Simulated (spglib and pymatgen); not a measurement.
Simulated powder pattern, Cu Kα1, λ = 1.54056 Å (kinematic, ideal powder, no thermal factors, no anomalous dispersion; the 14 strongest lines at most, above 1 %, up to 2θ = 90°):

```json
[
 {"2θ (°)": "13.89", "I/Imax (%)": "9.1"},
 {"2θ (°)": "26.73", "I/Imax (%)": "9.0"},
 {"2θ (°)": "27.95", "I/Imax (%)": "100"},
 {"2θ (°)": "28.00", "I/Imax (%)": "30"},
 {"2θ (°)": "46.44", "I/Imax (%)": "46"},
 {"2θ (°)": "46.50", "I/Imax (%)": "45"},
 {"2θ (°)": "55.07", "I/Imax (%)": "14"},
 {"2θ (°)": "55.10", "I/Imax (%)": "26"},
 {"2θ (°)": "55.16", "I/Imax (%)": "15"},
 {"2θ (°)": "67.82", "I/Imax (%)": "14"},
 {"2θ (°)": "74.83", "I/Imax (%)": "11"},
 {"2θ (°)": "86.13", "I/Imax (%)": "7.4"},
 {"2θ (°)": "86.18", "I/Imax (%)": "14"},
 {"2θ (°)": "86.33", "I/Imax (%)": "6.8"}
]
```

To which candidate does the pattern belong?
A. CuP4Se3I, Cmce (No. 64), a = 7.9917 Å, b = 22.9111 Å, c = 11.0183 Å, α = β = γ = 90.00°
B. CuGePSe, R3m, hexagonal axes (No. 160), a = b = 3.9076 Å, c = 19.1045 Å, α = β = 90.00°, γ = 120.00°
C. CuP4Se4I, Cmce (No. 64), a = 14.9297 Å, b = 12.8075 Å, c = 12.6090 Å, α = β = γ = 90.00°
D. Cu3Ge(PO5)2, P2₁/m (No. 11), a = 4.6928 Å, b = 8.3999 Å, c = 9.6607 Å, α = γ = 90.00°, β = 103.89°

B, CuGePSe, R3m, hexagonal axes (No. 160), a = b = 3.9076 Å, c = 19.1045 Å, α = β = 90.00°, γ = 120.00°

Other candidates: Cu3Ge(PO5)2, DFT-relaxed, Materials Project mp-1202152; CuP4Se3I, DFT-relaxed, Materials Project mp-1202691; CuP4Se4I, DFT-relaxed, Materials Project mp-571015.

Coordinates from mp-1225673 of the Materials Project (computed, not measured). Analysis: spglib and pymatgen, 0.01 Å.
